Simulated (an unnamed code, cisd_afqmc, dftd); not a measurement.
System: C$_{2}$N$_{2}$, charge 0, singlet. C2N2 (SMILES N#CC#N).
B3LYP-D3(BJ)/def2-TZVP minimum from the unnamed code:
```xyz
4

N      0.0000     0.0000    -1.8403
C      0.0000     0.0000    -0.6880
C      0.0000     0.0000     0.6880
N      0.0000     0.0000     1.8403
```
Charge 0, spin multiplicity 1.

Quantity: enthalpy of formation at 298 K (by atomisation, with harmonic B3LYP-D3(BJ) thermal terms and the atoms' measured values of the G2/97 table; no spin-orbit terms), in kcal/mol. Radicals and triplets start from unrestricted determinants; spin-orbit coupling is neglected. Correlated methods leave the cores frozen. Rows without X2C or -DK are non-relativistic. AFQMC/CISD: phaseless, guided by CISD from CCSD amplitudes; bars are statistical, one sigma. Outlying blocks are dropped, and bars are widened where a walk drifts. Over all cases where full CI ran beside it in this data, AFQMC minus full CI had a median of +0.1 mEh and passed +0.4 mEh in a tenth of the cases. CBS(X,Y): correlation extrapolated as X^-3, Hartree-Fock from the larger set (Q,5: extrapolated as (X+1)exp(-9√X)). A bracket is a step between two methods taken in the basis named. Functionals run without relativity, which enters their misses. 'core' is core correlation in cc-pwCVTZ, 'X2C' scalar relativity in cc-pVTZ-DK, both at CCSD(T). The restricted determinant of C2N2 (N#CC#N, singlet) is unstable towards broken spin symmetry in at least one set run.

Measured: 74.1 kcal/mol, 310.1 kJ/mol (Active Thermochemical Tables 1.112 (ions: stationary electron), as tabulated in the package chemicals); atomic spin-orbit terms, which the calculations lack, would raise the computed values.

| level | program | enthalpy of formation at 298 K (kcal/mol) | error against that value |
|---|---|---|---|
| B3LYP-D4/def2-TZVPD | unnamed code + dftd4 | 70.2 | -3.9 |
| B3LYP/def2-TZVPD | unnamed code | 72.4 | -1.7 |
| PBE0/def2-TZVPD | unnamed code | 70.6 | -3.5 |
| wB97M-V/def2-TZVPD | unnamed code | 72.9 | -1.2 |
| MP2/cc-pVTZ | unnamed code | 66.7 | -7.4 |
| MP2/cc-pVQZ | unnamed code | 54.7 | -19.4 |
| CCSD/cc-pVTZ | unnamed code | 116.0 | 41.9 |
| CCSDT(Q)/cc-pVDZ | unnamed code | 127.9 | 53.8 |
| AFQMC/CISD/cc-pVDZ | cisd_afqmc | 128.3 ± 0.3 | 54.2 |
| CCSD(T)/CBS(cc-pVQZ,cc-pV5Z) + [CCSDT(Q) - CCSD(T)]/cc-pVDZ + core + X2C | unnamed code | 73.5 | -0.6 |
| CCSD(T)/CBS(cc-pVQZ,cc-pV5Z) + [AFQMC/CISD - CCSD(T)]/cc-pVTZ + core + X2C | unnamed code + cisd_afqmc | 74.4 ± 0.3 | 0.3 |
| CCSD(T)/CBS(cc-pVQZ,cc-pV5Z) + [CCSDT(Q) - CCSD(T)]/cc-pVTZ + core + X2C | unnamed code | 74.2 | 0.1 |
